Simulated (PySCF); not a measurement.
Gas-phase reaction: 2 Al(OH)₃ + O₂ ⇌ 2 AlO + 6 OH

Energies from PySCF (xtb for GFN2), thermal terms from the rigid-rotor harmonic-oscillator model, ideal gas at 1 bar. † marks an energy on the PBE0/def2-TZVP geometry and frequencies; other levels use their own. 6-31G* has spherical d functions here. Open shells (unrestricted): O₂ (multiplicity 3), AlO (multiplicity 2), OH (multiplicity 2); the rest are closed-shell singlets. GFN2 has no spin-polarisation term. Spin-orbit splitting is ignored; it lowers the true energy and changes the entropy of OH. B3LYP is the form with VWN-RPA correlation. Al(OH)₃: computed as isolated molecules; such fragments, hydroxides, amides, oligomers or adducts are transient or little studied in the gas.

PBE/def2-TZVP† gives ΔH°(298 K) = 2306 kJ.

What do GFN2-xTB, B3LYP/6-31G*, ωB97M-V/def2-TZVP† give?

GFN2-xTB: 2814 kJ; B3LYP/6-31G*: 2216 kJ; ωB97M-V/def2-TZVP†: 2346 kJ. For scale, ΔH°(298 K) is 2306 kJ at this level, 2346 kJ at ωB97M-V/def2-TZVP†, and runs from 2210 to 2814 kJ over the 14 levels computed.
